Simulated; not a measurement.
The structure below was handed to an optimiser as a first guess. C2B3, start arrangement: planar ring, atoms in the order C-B-B-C-B.

```xyz
5

C      1.3629     0.0000     0.0000
B      0.4212     1.2962     0.0000
B     -1.1026     0.8011     0.0000
C     -1.1026    -0.8011     0.0000
B      0.4212    -1.2962     0.0000
```
Charge 0, spin multiplicity 2.

Question: Describe the outcome of relaxing it with PBE0-D3(BJ)/def2-TZVP, unrestricted.

Answer: After 11 energy evaluations the energy has fallen by 92.5 kcal/mol and the atoms rearrange to a network that is planar, 7 bonds (1 B with 2 neighbours, 1 B with 3 neighbours, 1 B with 4 neighbours, 1 C with 2 neighbours, 1 C with 3 neighbours). Against the start: Newly counted as bonds: C1–B3 (2.59 → 1.64 Å), B3–B5 (2.59 → 1.68 Å). The end point (Cs): minimum.

Final geometry:
```xyz
5

C      1.0161     0.1250     0.0000
B      0.6229     1.4907     0.0000
B     -0.5951     0.4053     0.0000
C     -1.2417    -0.9416     0.0000
B      0.1980    -1.0794     0.0000
```

<S²> is 1.36 against 0.75 for a pure state, so the energy is that of a mixture of spin states. The multiplicity was held at 2; other spin states were not compared, and one may lie lower. Bonds are judged by distance (1.2 times the sum of covalent radii, 1.32 for bridging hydrogen, 1.5 where pieces are held stiffly; atoms across a flat four-ring of two O, N, S or halogen bridges, and doubly bridged s-block atoms, are not joined).
